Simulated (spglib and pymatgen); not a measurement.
## DyRu3C in Pm-3m

Space group Pm-3m (No. 221); a = b = c = 4.1347 Å, α = β = γ = 90.00°

| atom | site | symmetry | x | y | z |
|---|---|---|---|---|---|
| Dy | 1b | m-3m | 0.5000 | 0.5000 | 0.5000 |
| Ru | 3d | 4/mm.m | 0.0000 | 0.0000 | 0.5000 |
| C | 1a | m-3m | 0.0000 | 0.0000 | 0.0000 |

In a 2×2×2 supercell of the conventional cell, repeated periodically, the Dy atom at (0.5000, 0.5000, 0.5000) of the first cell is removed; no atom relaxes.

Question: Give the symmetry of the changed crystal and its independent sites.

Answer: Cubic, point group m-3m (order 48, from 48), Pearson symbol cP39. (No energy is implied.) Sites in one of the equivalent settings:

Space group Pm-3m (No. 221); a = b = c = 8.2693 Å, α = β = γ = 90.00°

| atom | site | symmetry | x | y | z |
|---|---|---|---|---|---|
| Dy | 3d | 4/mm.m | 0.0000 | 0.0000 | 0.5000 |
| Dy | 3c | 4/mm.m | 0.0000 | 0.5000 | 0.5000 |
| Dy | 1b | m-3m | 0.5000 | 0.5000 | 0.5000 |
| Ru | 12i | m.m2 | 0.0000 | 0.2500 | 0.2500 |
| Ru | 12j | m.m2 | 0.2500 | 0.2500 | 0.5000 |
| C | 8g | .3m | 0.2500 | 0.2500 | 0.2500 |

Coordinates from mp-1206121 of the Materials Project (computed, not measured). Analysis: spglib and pymatgen, 0.01 Å.
